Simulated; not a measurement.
Mo, cell Mo48, held well above this temperature first [in the run: it was liquid; mean temperature 3608 K (target 3620 K); density 8.48 g/cm³, volume +4 % from the start cell's; mean pressure -0.4 GPa against a target of 0; one k-point, which a denser mesh shifts by 0.0 GPa in pressure and 0.05 eV/Å in forces].  Bonds are counted up to Mo-Mo 3.90 Å.

Question: What distribution of Mo-Mo-Mo angles does PBE give?

Answer: mean 96°, standard deviation 35°.
```tsv
angle (°)	p (1/°)
1.5	0.0000
4.5	0.0000
7.5	0.0000
10.5	0.0000
13.5	0.0000
16.5	0.0000
19.5	0.0000
22.5	0.0000
25.5	0.0000
28.5	0.0000
31.5	0.0001
34.5	0.0004
37.5	0.0016
40.5	0.0039
43.5	0.0064
46.5	0.0090
49.5	0.0109
52.5	0.0120
55.5	0.0123
58.5	0.0120
61.5	0.0110
64.5	0.0101
67.5	0.0091
70.5	0.0083
73.5	0.0076
76.5	0.0072
79.5	0.0071
82.5	0.0071
85.5	0.0075
88.5	0.0080
91.5	0.0084
94.5	0.0090
97.5	0.0094
100.5	0.0098
103.5	0.0101
106.5	0.0100
109.5	0.0097
112.5	0.0094
115.5	0.0091
118.5	0.0088
121.5	0.0082
124.5	0.0077
127.5	0.0072
130.5	0.0068
133.5	0.0065
136.5	0.0060
139.5	0.0058
142.5	0.0056
145.5	0.0051
148.5	0.0048
151.5	0.0044
154.5	0.0042
157.5	0.0036
160.5	0.0032
163.5	0.0027
166.5	0.0022
169.5	0.0018
172.5	0.0013
175.5	0.0008
178.5	0.0003
```
